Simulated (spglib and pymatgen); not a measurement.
# AlCo3C structure problem

The cell below is in an arbitrary setting: basis, origin, orientation and order of atoms are not standard.

```xyz
10
Lattice="-5.1032 0.4591 -1.2112 3.6427 0.3042 -3.7893 -0.9729 -4.6086 2.3524" Properties=species:S:1:pos:R:3 pbc="T T T"
Al    -3.0336    -1.9917    -1.4007
Al     0.0045     0.0831    -1.9713
C      2.8584    -1.0317    -2.9751
C     -0.1797    -3.1065    -2.4044
Co     1.3394    -2.0691    -2.6897
Co    -0.7258     0.4647    -4.4716
Co     1.8258     0.2352    -3.8660
Co    -1.2122    -1.8396    -3.2953
Co    -0.4820    -2.2212    -0.7951
Co    -2.5471     0.3126    -2.5769
```

Task: Find the space group, the conventional cell and the occupied Wyckoff positions.

Result: Cubic, point group m-3m, Pearson symbol cP5, anti-perovskite structure; the primitive cell holds 5 atoms. Sites, in one of the equivalent choices of origin:

Space group Pm-3m (No. 221); a = 3.7229 Å, b = 3.7229 Å, c = 3.7229 Å, α = 90.00°, β = 90.00°, γ = 90.00°

```
atom  site  symmetry       x       y       z
----  ----  --------  ------  ------  ------
Al      1a      m-3m  0.0000  0.0000  0.0000
Co      3c    4/mm.m  0.0000  0.5000  0.5000
C       1b      m-3m  0.5000  0.5000  0.5000
```

Coordinates from mp-10037 of the Materials Project (computed, not measured). Analysis: spglib and pymatgen, 0.01 Å.
